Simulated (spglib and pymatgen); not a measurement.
Space group Cmce (No. 64); a = 14.2906 Å, b = 6.4348 Å, c = 6.4345 Å, α = 90.00°, β = 90.00°, γ = 90.00°

| atom | site | symmetry | x | y | z |
|---|---|---|---|---|---|
| Cs | 8d | 2.. | 0.3566 | 0.0000 | 0.0000 |
| Ag | 4a | 2/m.. | 0.0000 | 0.0000 | 0.0000 |
| F | 8d | 2.. | 0.1494 | 0.0000 | 0.0000 |
| F | 8f | m.. | 0.0000 | 0.2325 | 0.2307 |

Generate every atomic position in the conventional cell.

28 atoms, in fractional coordinates:

```json
[
 {"atom": "Cs", "x": "0.1434", "y": "0.0000", "z": "0.5000"},
 {"atom": "Cs", "x": "0.1434", "y": "0.5000", "z": "0.0000"},
 {"atom": "Cs", "x": "0.3566", "y": "0.0000", "z": "0.0000"},
 {"atom": "Cs", "x": "0.3566", "y": "0.5000", "z": "0.5000"},
 {"atom": "Cs", "x": "0.6434", "y": "0.0000", "z": "0.0000"},
 {"atom": "Cs", "x": "0.6434", "y": "0.5000", "z": "0.5000"},
 {"atom": "Cs", "x": "0.8566", "y": "0.0000", "z": "0.5000"},
 {"atom": "Cs", "x": "0.8566", "y": "0.5000", "z": "0.0000"},
 {"atom": "Ag", "x": "0.0000", "y": "0.0000", "z": "0.0000"},
 {"atom": "Ag", "x": "0.0000", "y": "0.5000", "z": "0.5000"},
 {"atom": "Ag", "x": "0.5000", "y": "0.0000", "z": "0.5000"},
 {"atom": "Ag", "x": "0.5000", "y": "0.5000", "z": "0.0000"},
 {"atom": "F", "x": "0.1494", "y": "0.0000", "z": "0.0000"},
 {"atom": "F", "x": "0.1494", "y": "0.5000", "z": "0.5000"},
 {"atom": "F", "x": "0.3506", "y": "0.0000", "z": "0.5000"},
 {"atom": "F", "x": "0.3506", "y": "0.5000", "z": "0.0000"},
 {"atom": "F", "x": "0.6494", "y": "0.0000", "z": "0.5000"},
 {"atom": "F", "x": "0.6494", "y": "0.5000", "z": "0.0000"},
 {"atom": "F", "x": "0.8506", "y": "0.0000", "z": "0.0000"},
 {"atom": "F", "x": "0.8506", "y": "0.5000", "z": "0.5000"},
 {"atom": "F", "x": "0.0000", "y": "0.2325", "z": "0.2307"},
 {"atom": "F", "x": "0.0000", "y": "0.2675", "z": "0.7307"},
 {"atom": "F", "x": "0.0000", "y": "0.7325", "z": "0.2693"},
 {"atom": "F", "x": "0.0000", "y": "0.7675", "z": "0.7693"},
 {"atom": "F", "x": "0.5000", "y": "0.2325", "z": "0.2693"},
 {"atom": "F", "x": "0.5000", "y": "0.2675", "z": "0.7693"},
 {"atom": "F", "x": "0.5000", "y": "0.7325", "z": "0.2307"},
 {"atom": "F", "x": "0.5000", "y": "0.7675", "z": "0.7307"}
]
```

The structure is the DFT-relaxed one (GGA, GGA+U or r2SCAN) of Materials Project entry mp-510565. (spglib and pymatgen; tolerance 0.01 Å.)
